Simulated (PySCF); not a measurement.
difluoro(methoxymethyl)borane (C2H5BF2O), SMILES B(COC)(F)F. Geometry: r2SCAN-D4/def2-SVP. Other conformers were not sampled.

**Question.** Give the equilibrium geometry at r2SCAN-D4/def2-SVP (PySCF confirms it by a frequency run) as bond lengths and angles, and its point group. (Estimate from the structure and the level; the computed values follow.)

**Answer.** This is not unique; one that fits is point group Cs.
Atoms: C1 O2 C3 B4 F5 F6 H7 H8 H9 H10 H11. Bond lengths (Å): C1–O2 1.402, C1–H7 1.099, C1–H8 1.110, C1–H9 1.110, O2–C3 1.401, C3–B4 1.567, C3–H10 1.116, C3–H11 1.116, B4–F5 1.326, B4–F6 1.317. Bond angles (°): O2–C1–H7 107.8, O2–C1–H8 111.8, O2–C1–H9 111.8, H7–C1–H8 108.7, H7–C1–H9 108.7, H8–C1–H9 107.8, C1–O2–C3 112.8, O2–C3–B4 111.5, O2–C3–H10 112.1, O2–C3–H11 112.1, B4–C3–H10 108.3, B4–C3–H11 108.3, H10–C3–H11 104.2, C3–B4–F5 119.4, C3–B4–F6 123.0, F5–B4–F6 117.5.
Charge 0, spin multiplicity 1.
